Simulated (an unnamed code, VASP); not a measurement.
## SnSe2: VASP beside the unnamed code

One calculation is typed for both programs; each brings its own data sets and cutoff. How far apart do they land? The cell comes out of the VASP series on this material, whose earlier steps may have relaxed, scaled or displaced it; both programs get it as it stands.

Program: the unnamed code. Level of theory: plane waves, with VASP 6.6.1 beside it; band structure at BLYP with D4, band structure at r2SCAN and band structure at BLYP with D4, spin-orbit coupling. Results are calculated unless marked as measured.

### Step 1. Starting point

It takes space group P-3m1 (No. 164, trigonal). The conventional cell has a = 3.908 Å, b = 3.908 Å, c = 5.857 Å, α = 90.00°, β = 90.00°, γ = 120.00°. Nearest to Sn lie 6 Se at 2.76 Å. Nearest to Se lie 3 Sn at 2.76 Å. Farther neighbours and most contacts between anions are not listed.

Coordinates:

```cif
data_structure
_symmetry_space_group_name_H-M 'P 1'
_symmetry_Int_Tables_number 1
_cell_length_a 3.9076
_cell_length_b 3.9076
_cell_length_c 5.8569
_cell_angle_alpha 90.000
_cell_angle_beta 90.000
_cell_angle_gamma 120.000
_cell_volume 77.45
loop_
_atom_site_label
_atom_site_type_symbol
_atom_site_fract_x
_atom_site_fract_y
_atom_site_fract_z
_atom_site_occupancy
Sn1 Sn 0.00000 0.00000 0.00000 1
Se2 Se 0.66667 0.33333 0.72739 1
Se3 Se 0.33333 0.66667 0.27261 1
```

### Step 2. VASP: band structure, BLYP with D4

Levels along a path test the potential and the projectors away from the mesh points.

Lines of VASP's logs that name or quote its potential files are left out.

The input, INCAR:

```
SYSTEM = SnSe2
PREC = Accurate
ENCUT = 400
EDIFF = 1E-06
NELM = 100
ISMEAR = -1
SIGMA = 0.05
LREAL = .FALSE.
ALGO = Normal
GGA = B5
ALDAX = 1
AGGAX = 1
AGGAC = 1
ALDAC = 0
IVDW = 13
VDW_S6 = 1
VDW_S8 = 2.34076671
VDW_A1 = 0.44488865
VDW_A2 = 4.0933009
LORBIT = 11
LWAVE = .FALSE.
LCHARG = .FALSE.
```

The input, POSCAR:

```
SnSe2
1.0
    3.9075611574      0.0000000000      0.0000000000
   -1.9537805787      3.3840472291      0.0000000000
    0.0000000000      0.0000000000      5.8568729576
Sn Se
1 2
Direct
    0.0000000000      0.0000000000      0.0000000000
    0.6666666667      0.3333333333      0.7273948134
    0.3333333333      0.6666666667      0.2726051866
```

The input, KPOINTS:

```
Automatic mesh
0
Gamma
7 7 4
0 0 0
```

The input, KPOINTS_OPT:

```
Line mode
16
Line-mode
Reciprocal
  0.00000000   0.00000000   0.00000000 GAMMA
  0.50000000   0.00000000   0.00000000 M

  0.50000000   0.00000000   0.00000000 M
  0.33333333   0.33333333   0.00000000 K

  0.33333333   0.33333333   0.00000000 K
  0.00000000   0.00000000   0.00000000 GAMMA

  0.00000000   0.00000000   0.00000000 GAMMA
  0.00000000   0.00000000   0.50000000 A

  0.00000000   0.00000000   0.50000000 A
  0.50000000   0.00000000   0.50000000 L

  0.50000000   0.00000000   0.50000000 L
  0.33333333   0.33333333   0.50000000 H

  0.33333333   0.33333333   0.50000000 H
  0.00000000   0.00000000   0.50000000 A

  0.50000000   0.00000000   0.50000000 L
  0.50000000   0.00000000   0.00000000 M

  0.33333333   0.33333333   0.00000000 K
  0.33333333   0.33333333   0.50000000 H
```

PAW data sets: Sn_d and Se (PBE family, release 64).

On the command line:

```sh
mpirun -np 1 vasp_std
```

Numbers of over 12 decimals in the logs are rounded to 6 here.

Log:

```text
[banner, memory and clock lines left out]
running    1 mpi-ranks, on    1 nodes
 distrk:  each k-point on    1 cores,    1 groups
 distr:  one band on    1 cores,    1 groups

 POSCAR found type information on POSCAR SnSe
 POSCAR found :  2 types and       3 ions
|                                                                             |
|               ----> ADVICE to this user running VASP <----                  |
|                                                                             |
|     You enforced a specific xc type in the INCAR file but a different       |
|     [... a line on the potential file left out ...]
|     I HOPE YOU KNOW WHAT YOU ARE DOING!                                     |
|                                                                             |

 LDA part: xc-table for (Slater(with rela. corr.)+VWN5), standard interpolation
 POSCAR, INCAR and KPOINTS ok, starting setup
 FFT: planning ... GRIDC
 FFT: planning ... GRID_SOFT
 FFT: planning ... GRID
 WAVECAR not read
 entering main loop
       N       E                     dE             d eps       ncg     rms          rms(c)
DAV:   1     0.179150723849E+03    0.17915E+03   -0.10845E+04   960   0.146E+03
DAV:   2     0.743316183255E+01   -0.17172E+03   -0.16865E+03  1098   0.350E+02
DAV:   3    -0.964027605988E+01   -0.17073E+02   -0.16555E+02  1168   0.109E+02
DAV:   4    -0.101896443922E+02   -0.54937E+00   -0.54820E+00  1173   0.207E+01
DAV:   5    -0.102027080287E+02   -0.13064E-01   -0.13062E-01  1360   0.321E+00    0.457E+00
DAV:   6    -0.986904302923E+01    0.33366E+00   -0.98848E-01  1389   0.982E+00    0.299E+00
DAV:   7    -0.986247214108E+01    0.65709E-02   -0.17059E-01  1118   0.253E+00    0.121E+00
DAV:   8    -0.986429478787E+01   -0.18226E-02   -0.12074E-02  1152   0.103E+00    0.327E-01
DAV:   9    -0.986497415055E+01   -0.67936E-03   -0.17284E-03  1142   0.359E-01    0.851E-02
DAV:  10    -0.986495312328E+01    0.21027E-04   -0.16621E-04  1214   0.890E-02    0.339E-02
DAV:  11    -0.986497553637E+01   -0.22413E-04   -0.41483E-05  1080   0.518E-02    0.185E-02
DAV:  12    -0.986497402426E+01    0.15121E-05   -0.21952E-06   967   0.137E-02    0.751E-03
DAV:  13    -0.986497375725E+01    0.26701E-06   -0.60979E-07   616   0.613E-03
   1 F= -.12125458E+02 E0= -.12124739E+02  d E =-.143824E-02
 Start KPOINTS_OPT (optional k-point list driver)
k-point batch [1-28\144]
       N       E                     dE             ncg
DAV:   1     0.376831229849E+03   -0.14511E+05      972
DAV:   2    -0.435312808463E+04   -0.47300E+04     1095
DAV:   3    -0.482927379472E+04   -0.47615E+03     1173
DAV:   4    -0.484357452226E+04   -0.14301E+02     1169
DAV:   5    -0.484394404510E+04   -0.36952E+00     1385
DAV:   6    -0.484395061811E+04   -0.65730E-02     1198
DAV:   7    -0.484395077863E+04   -0.16052E-03     1410
DAV:   8    -0.484395077999E+04   -0.13527E-05      918
DAV:   9    -0.484395078018E+04   -0.19187E-06      844
[...]
k-point batch [141-144\144]
       N       E                     dE             ncg
DAV:   1     0.183711154863E+05   -0.31796E+04      137
DAV:   2     0.177114003243E+05   -0.65972E+03      152
DAV:   3     0.176485608253E+05   -0.62839E+02      181
DAV:   4     0.176470690626E+05   -0.14918E+01      157
DAV:   5     0.176470203463E+05   -0.48716E-01      198
DAV:   6     0.176470200221E+05   -0.32423E-03      157
DAV:   7     0.176470200111E+05   -0.10982E-04      207
DAV:   8     0.176470200111E+05   -0.54322E-07      124
```

From OUTCAR (step 2):

```text
ion  position               nearest neighbor table
   1  0.000  0.000  0.000-   2 2.76   3 2.76   3 2.76   2 2.76   2 2.76   3 2.76
   2  0.667  0.333  0.727-   1 2.76   1 2.76   1 2.76
   3  0.333  0.667  0.273-   1 2.76   1 2.76   1 2.76

  LATTYP: Found a hexagonal cell.
 ALAT       =     3.9075611574
 C/A-ratio  =     1.4988563766

 Subroutine GETGRP returns: Found 12 space group operations
 (whereof 12 operations were pure point group operations)

The static configuration has the point symmetry D_3d.

 Found     28 irreducible k-points:

   k-points           NKPTS =     28   k-points in BZ     NKDIM =     28   number of bands    NBANDS=     17

   dimension x,y,z NGX =    28 NGY =   28 NGZ =   40
   dimension x,y,z NGXF=    56 NGYF=   56 NGZF=   80

   ENCUT  =  400.0 eV  29.40 Ry    5.42 a.u.   6.37  6.37  9.55*2*pi/ulx,y,z

   NELECT =      26.0000    total number of electrons

 k-points in reciprocal lattice and weights: Automatic mesh
   0.00000000  0.00000000  0.00000000       0.005
   0.14285714 -0.00000000  0.00000000       0.031
   0.28571429 -0.00000000  0.00000000       0.031
   0.42857143 -0.00000000  0.00000000       0.031
   0.14285714  0.14285714  0.00000000       0.031
   0.28571429  0.14285714  0.00000000       0.061
   0.42857143  0.14285714  0.00000000       0.031
   0.28571429  0.28571429  0.00000000       0.031
   0.00000000  0.00000000  0.25000000       0.010
[...]
0.42857143  0.14285714  0.50000000       0.031
   0.28571429  0.28571429  0.50000000       0.031

 average (electrostatic) potential at core
       1-102.5076       2 -53.0945       3 -53.0945

 E-fermi :   5.0267

 k-point     1 :       0.0000    0.0000    0.0000
  band No.  band energies     occupation
    ...
      9       3.9724      2.00000
     10       3.9724      2.00000
     11       4.0607      2.00000
     12       4.0607      2.00000
     13       4.7893      1.98283
     14       5.1379      0.19531
     15       7.6913      0.00000
     16       9.1167      0.00000
     17       9.1167      0.00000

 k-point     2 :       0.1429   -0.0000    0.0000
  band No.  band energies     occupation
    ...
      9       2.3036      2.00000
     10       3.2437      2.00000
     11       3.2576      2.00000
     12       4.4584      1.99998
     13       4.8846      1.88985
     14       6.3631      0.00000
     15       8.2658      0.00000
     16       8.8643      0.00000
     17       9.3194      0.00000

 k-point     3 :       0.2857   -0.0000    0.0000
  band No.  band energies     occupation
    ...
      9       1.0104      2.00000
     10       2.0532      2.00000
     11       2.5463      2.00000
     12       4.2923      2.00000
     13       4.5090      1.99994
     14       6.2815      0.00000
     15       8.3786      0.00000
     16       9.5040      0.00000
     17      10.2302      0.00000

  DFT-D4 for vdW energy calculation

  Edisp (eV):   -2.26048

  Total      -0.00362    -0.00362    -0.02240    -0.00000     0.00000     0.00000
  in kB      -0.07495    -0.07495    -0.46330    -0.00000     0.00000     0.00000
  external pressure =       -0.20 kB  Pullay stress =        0.00 kB

  energy-cutoff  :      400.00
  volume of cell :       77.45
      direct lattice vectors                 reciprocal lattice vectors
     3.907561157  0.000000000  0.000000000     0.255914101  0.147752075  0.000000000
    -1.953780579  3.384047229  0.000000000     0.000000000  0.295504150  0.000000000
     0.000000000  0.000000000  5.856872958     0.000000000  0.000000000  0.170739575

 POSITION                                       TOTAL-FORCE (eV/Angst)
 -----------------------------------------------------------------------------------
      0.00000      0.00000      0.00000        -0.000000     -0.000000      0.000000
      1.95378      1.12802      4.26026         0.000000     -0.000000      0.006295
     -0.00000      2.25603      1.59661        -0.000000      0.000000     -0.006295
 -----------------------------------------------------------------------------------
    total drift:                               -0.000000      0.000000      0.000000

  FREE ENERGIE OF THE ION-ELECTRON SYSTEM (eV)
  ---------------------------------------------------
  free  energy   TOTEN  =       -12.1254580347 eV

  energy  without entropy=      -12.1240197933  energy(sigma->0) =      -12.12473891

 total charge
# of ion       s       p       d       tot
------------------------------------------
    1        1.095   0.972  10.078  12.145
    2        1.499   2.303   0.026   3.828
    3        1.499   2.303   0.026   3.828
--------------------------------------------------
tot          4.093   5.578  10.130  19.801

[... 3 further parts left out ...]
```

The run ends at a pressure of -0.02 GPa, with forces up to 0.0063 eV/Å.

### Step 3. The unnamed code: band structure, BLYP with D4

The unnamed code runs on its default PAW (the set named soft_2) files.

The same cell, functional (in two slightly different forms), mesh and smearing now go to the unnamed code, which takes its cutoff from its data sets.

The input, input.yaml:

```yaml
crystal:
  lattice:
    - [3.9075611574, 0.0, 0.0]
    - [-1.9537805787, 3.3840472291, 0.0]
    - [0.0, 0.0, 5.8568729576]
  atoms:
    - { symbol: Sn, position: [0.0, 0.0, 0.0] }
    - { symbol: Se, position: [0.6666666667, 0.3333333333, 0.7273948134] }
    - { symbol: Se, position: [0.3333333333, 0.6666666667, 0.2726051866] }
hamiltonian:
  xc: blyp
  pseudopotentials: { kind: paw }
  dispersion: d4
kpoints:
  mp_grid: { grid: [7, 7, 4] }
  band_path:
    path:
      - [0.0, 0.0, 0.0]
      - [0.13333, 0.0, 0.0]
      - [0.3, 0.0, 0.0]
      - [0.46667, 0.0, 0.0]
      - [0.46667, 0.06667, 0.0]
      - [0.41111, 0.17778, 0.0]
      - [0.35556, 0.28889, 0.0]
      - [0.28889, 0.28889, 0.0]
      - [0.17778, 0.17778, 0.0]
      - [0.06667, 0.06667, 0.0]
      - [0.0, 0.0, 0.03333]
      - [0.0, 0.0, 0.2]
      - [0.0, 0.0, 0.36667]
      - [0.0, 0.0, 0.5]
      - [0.16667, 0.0, 0.5]
      - [0.3, 0.0, 0.5]
      - [0.46667, 0.0, 0.5]
      - [0.46667, 0.06667, 0.5]
      - [0.41111, 0.17778, 0.5]
      - [0.35556, 0.28889, 0.5]
      - [0.28889, 0.28889, 0.5]
      - [0.17778, 0.17778, 0.5]
      - [0.06667, 0.06667, 0.5]
      - [0.5, 0.0, 0.46667]
      - [0.5, 0.0, 0.3]
      - [0.5, 0.0, 0.13333]
      - [0.33333, 0.33333, 0.0]
      - [0.33333, 0.33333, 0.16667]
      - [0.33333, 0.33333, 0.33333]
      - [0.33333, 0.33333, 0.5]
    npoints: 1
scf:
  occupations: { method: fermi_dirac, width: 0.05 }
  n_extra_bands: 7
output:
  forces: true
  stress: true
  eigenvalues: true
  write_density: true
  write_potential: true
  elf: true
  volumetric_format: npy
```

On the command line:

```sh
dft run input.yaml --threads 2 --pin off --max-ram 4608MiB --backend cpu --events-out ev --progress --plain --runs-dir out
```

Log:

```text
scf.n_extra_bands = 7 over 23 filled bands (N_el = 46.0): the run solves 30 bands
Engine: dft, x86_64-unknown-linux-gnu
Pseudopotentials: kind: paw
Pseudopotential: Sn, paw, valence charge 14, recommended cutoff 420 eV (normal), Sn.paw
Pseudopotential: Se, paw, valence charge 16, recommended cutoff 420 eV (normal), Se.paw
Functional definition: BLYP
  parameter beta = 0.0042
  parameter a = 0.04918
  parameter b = 0.132
  parameter c = 0.2533
  parameter d = 0.349
  exchange = b88_x(beta = beta)
  correlation = lyp_c(a = a, b = b, c = c, d = d)
Crystal: 3 atoms, lattice volume = 77.448 Å³
Basis set: ecut = 420 eV, 1519 PW (Γ), exchange–correlation on 54×54×80 points (8 copies of the dense FFT grid, shifted against one another)
Bands: 30, of which v1, the nominal top of the filled ones, is band 23 counted from 1 (22 counted from 0)
Symmetry: 12 space group operations
Space group: P-3m1 (ITA 164), of the structure as read, at distance tolerance 4.3e-5 Å
k-points: 28 of 196
Non-local potential: Sn, projectors of the file, l = 0: 2, l = 1: 2, l = 2: 2, l = 3: 2
Non-local potential: Se, projectors of the file, l = 0: 2, l = 1: 2, l = 2: 3, l = 3: 1
PAW form: soft (Blöchl's): semilocal exchange-correlation on the pseudo side does not see the compensation charge
PAW frozen core: Sn, regenerated for the run's functional, and the local potential with it (the file was generated under x = pbe(κ = 0.804, μ = 0.219515), c = pbe(β = 0.066725))
PAW frozen core: Se, regenerated for the run's functional, and the local potential with it (the file was generated under x = pbe(κ = 0.804, μ = 0.219515), c = pbe(β = 0.066725))
PAW one-centre angular grid: Sn, 590 points (default); XC on 64 Gauss nodes
PAW one-centre angular grid: Se, 590 points (default); XC on 64 Gauss nodes
Initial density: superposition of atomic densities (neutral atoms: chi_scale 0, normalization atom), corrected by the library's trained network
Initial wavefunctions: pseudopotential atomic-orbital guess
Functional: x = b88, c = lyp
SCF iter   1: F=—  HF=-17003.881919 eV  |F-HF|=—  |Δ(HF+E_count)|=         —  Δρ=7.70e-3  dr2=6.69e-2  ethr=1.77e-3  ⟨swp⟩=6.4  Hψ=3729  notcnv=0  defer=7
preconditioner: auto → Resta (q_TF=auto, 2.501 Å⁻¹)  ε∞=2.6  [insulator: Δε(μ)=0.296 eV  Ē_g=17.267 eV  σ=0.050 eV  W_gap=0.89  n_scr=22 (ndim 8)  ℏωp=21.5 eV  f_vac=0.040  D(μ)=0.08/eV (n_scr^D=0)  ε∞_Penn≈2.6]
SCF iter   2: F=—  HF=-17003.862665 eV  |F-HF|=—  |Δ(HF+E_count)|=   1.93e-2  Δρ=2.84e-3  dr2=7.07e-3  ethr=1.45e-4  ⟨swp⟩=2.0  Hψ=1269  notcnv=0  defer=50
SCF iter   3: F=—  HF=-17003.860336 eV  |F-HF|=—  |Δ(HF+E_count)|=   2.33e-3  Δρ=1.12e-3  dr2=1.34e-3  ethr=1.54e-5  ⟨swp⟩=2.2  Hψ=1397  notcnv=0  defer=50
SCF iter   4: F=—  HF=-17003.860001 eV  |F-HF|=—  |Δ(HF+E_count)|=   3.34e-4  Δρ=2.60e-4  dr2=6.63e-5  ethr=2.92e-6  ⟨swp⟩=2.0  Hψ=1014  notcnv=0  defer=50
SCF iter   5: F=—  HF=-17003.859989 eV  |F-HF|=—  |Δ(HF+E_count)|=   1.21e-5  Δρ=7.74e-5  dr2=4.40e-6  ethr=1.44e-7  ⟨swp⟩=2.0  Hψ=1431  notcnv=0  defer=50
SCF iter   6: F=—  HF=-17003.859991 eV  |F-HF|=—  |Δ(HF+E_count)|=   2.27e-6  Δρ=2.28e-5  dr2=3.26e-7  ethr=9.57e-9  ⟨swp⟩=2.0  Hψ=1434  notcnv=0  defer=50
SCF iter   7: F=-17003.859992 eV  HF=-17003.859992 eV  |F-HF|=5.34e-9  |Δ(HF+E_count)|=   4.46e-7  Δρ=3.12e-6  dr2=6.52e-9  ethr=2.17e-10  ⟨swp⟩=13.6  Hψ=5933  notcnv=0
SCF 1 converged in 7 iterations: F = -17003.859992 eV  dr2 = 6.52e-9
  greatest PAW one-centre occupation: 1.000 electrons in one spin orbital (limit 2), on the Se atom at site 2 (counted from 0), in its partial waves of l = 2
NSCF: frozen V_eff on 30 k-points
SCF converged after 7 iterations
Free energy (F): -17003.859992 eV
Harris-Foulkes:  -17003.859992 eV  (|F-HF|=5.34e-9)
Internal energy: -17003.858453 eV  (E = F + TS)
E sigma→0 (E₀):  -17003.859222 eV
Entropy (-TS):   -0.001539 eV (-0.513 meV/atom)
Fermi energy:    8.922791 eV
--- Per-component energies (eV) ---
  E_band       = -838.292166
  E_kinetic    = 426.825556
  E_local      = -5800.671980  (includes V_loc(G=0)·N_el)
  E_nonlocal   = -1229.359311
  E_hartree    = 2984.847195
  E_xc         = -585.268673
  E_vxc        = -285.382963  (∫ρ·V_xc dr)
  E_paw        = -8006.586856  (= ΣΔE_a)
  E_vpaw       = 80.599230  (= ΣTr[D̂ρ^β])
  E_aug_tail   = -0.001249  (compensation charges beyond the density's cutoff)
  E_ewald      = -4791.778541
  E_disp       = -2.261027  (pairwise vdW)
  E_core_change = 0.396433  (= ΣΔE_core)
  E_smearing   = -0.001539  (= −TS)
  E_closure    = -0.000000  (closes the sum)
  Σ components = -17003.859992   (vs F -17003.859992, Δ=0.00e0)
--- Forces (eV/Å), atoms counted from 1 ---
  atom   1  Sn    -0.00000000     0.00000000     0.00000000
  atom   2  Se    -0.00000000    -0.00000000     0.02596693
  atom   3  Se     0.00000000     0.00000000    -0.02596693
  max |Σ_I F_I| component: 9.25e-18 eV/Å
--- Stress (GPa, compression-positive) ---
       -0.139660       0.000000       0.000000
        0.000000      -0.139660      -0.000000
        0.000000      -0.000000      -0.204575
  P = ⅓ Tr σ = -0.1613 GPa (-1.613 kbar)
--- Band table (eV; the first three rows and the last of 28) ---
  k-point 0: bands = [... 19 lower, 7.8837, 7.9687, 7.9687, 8.6857, 9.0206, 11.6041, 13.0287, 13.0287, ... 3 higher]
  k-point 1: bands = [... 19 lower, 7.7228, 7.7228, 8.1918, 8.1918, 10.1806, 11.5491, 12.7772, 12.7772, ... 3 higher]
  k-point 2: bands = [... 19 lower, 7.6544, 7.6544, 8.3263, 8.3263, 10.8565, 11.3588, 12.5454, 12.5454, ... 3 higher]
  k-point 27: bands = [... 19 lower, 4.6354, 5.2478, 8.3555, 8.3575, 10.6031, 12.8485, 13.1466, 14.1207, ... 3 higher]
```

Wall time 3 s (2 threads of Intel Xeon Platinum 8488C (Sapphire Rapids), shared host); peak memory 0.44 GiB.

### Step 4. Differences

Known differences besides the PAW data sets themselves: the data sets hold 46 valence electrons in the unnamed code (default PAW (the set named soft_2) files) and 26 in VASP; the cutoff is 420 eV in the unnamed code and 400 eV in VASP; the unnamed code makes its cores anew for this functional, VASP keeps those of its PBE data sets; VASP leaves aspherical gradient terms in its spheres out (LASPH is not set), the unnamed code keeps them; VASP's log shows a relativistic correction to its local exchange, the unnamed code's none. Total energies have different zeros and are not compared.

Both answers:

```
                     quantity  unnamed  VASP  difference
               pressure (GPa)   -0.16  -0.02       -0.14
gap over the path points (eV)   0.180  0.198      -0.019
```

Levels at points of the path, from each program's valence-band top (eV; 4 filled, then empty):

```
k (reciprocal lattice)                            unnamed                               VASP
     0.000 0.000 0.000  -0.96 -0.87 -0.87 -0.15 0.18 2.76  -0.97 -0.88 -0.88 -0.15 0.20 2.75
     0.133 0.000 0.000  -1.62 -1.61 -0.49 -0.04 1.34 3.32  -1.63 -1.61 -0.50 -0.04 1.36 3.31
     0.300 0.000 0.000  -2.97 -2.44 -0.74 -0.43 1.29 3.45  -2.98 -2.45 -0.75 -0.44 1.29 3.44
     0.467 0.000 0.000  -3.36 -2.83 -1.86 -0.51 0.98 3.32  -3.37 -2.84 -1.86 -0.51 0.98 3.31
     0.467 0.067 0.000  -3.31 -2.93 -1.90 -0.74 0.95 3.59  -3.33 -2.94 -1.91 -0.74 0.95 3.59
     0.411 0.178 0.000  -3.26 -3.15 -1.89 -1.65 0.69 4.81  -3.27 -3.16 -1.90 -1.66 0.70 4.81
     0.356 0.289 0.000  -3.44 -3.11 -2.25 -2.06 0.37 5.92  -3.46 -3.12 -2.26 -2.07 0.38 5.92
     0.289 0.289 0.000  -3.46 -2.86 -2.38 -1.80 0.45 5.78  -3.47 -2.87 -2.39 -1.80 0.46 5.78
     0.178 0.178 0.000  -3.55 -1.65 -1.65 -0.55 1.26 4.60  -3.57 -1.66 -1.65 -0.55 1.27 4.60
     0.067 0.067 0.000   -1.87 -0.88 -0.87 0.00 1.21 3.31   -1.88 -0.89 -0.88 0.00 1.22 3.31
```

At this near-relaxed geometry the largest component of a force difference is 20 meV/Å. Among the levels compared (up to four filled and three empty ones at each point), filled levels agree within 16 meV and empty ones within 19 meV. The unnamed code's pressure holds a Pulay correction of 0.03 GPa; VASP's holds none.

[end of part 1 of 3]

[Lines on the potential files, build, host, timing and source positions are cut from VASP's logs without a mark.]

[Logs are printed without paths, hosts, clocks, repeated set-up lines and the standing remarks that a program may print on its own settings, such as how far it seeks lower states.]

[Hosts, paths, dates, database ids (printed as entryN), source tags and the programs' standing remarks are cut or masked in the printed files.]
